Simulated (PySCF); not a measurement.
Input file for PySCF: D3(BJ) and D4 dispersion corrections on C3H8O2 (SMILES COCCO).

```python
from pyscf import gto
from pyscf.dispersion import dftd3, dftd4

mol = gto.M(
    atom='''
    C     1.93679069    0.14377329   -0.19874607
    O     0.81683437    0.37671433   -1.02977335
    C    -0.39004576    0.60177061   -0.32685334
    C    -1.04476436   -0.68968734    0.15791853
    O    -2.27178234   -0.43025888    0.82892819
    H     2.08304918    0.97029220    0.50783254
    H     2.80714205    0.07489066   -0.84940840
    H     1.84923432   -0.78917638    0.36895301
    H    -0.22996030    1.27431847    0.52574958
    H    -1.06071041    1.10518652   -1.02910841
    H    -0.41146975   -1.19332898    0.88836347
    H    -1.18125739   -1.36842084   -0.69160374
    H    -2.90306029   -0.07607367    0.19320070
    ''',
    basis='def2-svp',
    charge=0, spin=0, verbose=0, max_memory=1800)
d3, d4 = {}, {}
for xc in ['hf', 'pbe', 'blyp', 'revpbe', 'tpss', 'r2scan', 'b3lyp', 'pbe0', 'bhlyp', 'camb3lyp', 'b2plyp']:
    d3[xc] = float(dftd3.DFTD3Dispersion(mol, xc=xc, version='d3bj', atm=False).get_dispersion()['energy'])
    print(f'D3(BJ) {xc:10s} {d3[xc]:14.8f} Eh')
for xc in ['hf', 'pbe', 'blyp', 'revpbe', 'tpss', 'r2scan', 'b3lyp', 'pbe0', 'bhlyp', 'camb3lyp', 'b2plyp']:
    d4[xc] = float(dftd4.DFTD4Dispersion(mol, xc={'camb3lyp': 'cam-b3lyp'}.get(xc, xc), atm=True).get_dispersion()['energy'])
    print(f'D4     {xc:10s} {d4[xc]:14.8f} Eh')
```

Output:

```
D3(BJ) hf            -0.06262294 Eh
D3(BJ) pbe           -0.00803857 Eh
D3(BJ) blyp          -0.01629333 Eh
D3(BJ) revpbe        -0.02106419 Eh
D3(BJ) tpss          -0.00983578 Eh
D3(BJ) r2scan        -0.00224446 Eh
D3(BJ) b3lyp         -0.01319069 Eh
D3(BJ) pbe0          -0.00669842 Eh
D3(BJ) bhlyp         -0.00982891 Eh
D3(BJ) camb3lyp      -0.00567047 Eh
D3(BJ) b2plyp        -0.00581205 Eh
D4     hf            -0.02861417 Eh
D4     pbe           -0.00733972 Eh
D4     blyp          -0.01653191 Eh
D4     revpbe        -0.02664696 Eh
D4     tpss          -0.00992915 Eh
D4     r2scan        -0.00192575 Eh
D4     b3lyp         -0.01159372 Eh
D4     pbe0          -0.00611946 Eh
D4     bhlyp         -0.00770853 Eh
D4     camb3lyp      -0.00604596 Eh
D4     b2plyp        -0.00512456 Eh
```

The run finished.

Cost: about 0.05 core-seconds (a rough figure).
